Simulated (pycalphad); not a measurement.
CALPHAD calculation (pycalphad, COST 507 light-alloy database (1999)), 1 atm. The data set is of 1999 and partly superseded. Diffusion is slow at the low end, where real alloys seldom reach equilibrium.

How does the equilibrium phase assembly of Al-84.12Cu (wt.%) change on cooling from 2050 K to 530 K?


| T (K) | phases above | phases below |
|---|---|---|
| 1300.7 | LIQUID | BCC_A2 + LIQUID |
| 1293.4 | BCC_A2 + LIQUID | BCC_A2 + GAMMA_H |
| 1054.2 | BCC_A2 + GAMMA_H | BCC_A2 + GAMMA_D83 |
| 837.9 | BCC_A2 + GAMMA_D83 | FCC_A1 + GAMMA_D83 |
Changes were sought between steps of 40 K, so a narrower field can be missed.

Database names, with the compositions (at.%) that they take in these runs: GAMMA_H: Cu 68 Al 31; GAMMA_D83: Cu 69 Al 31. FCC_A1 is fcc; BCC_A2 is bcc.
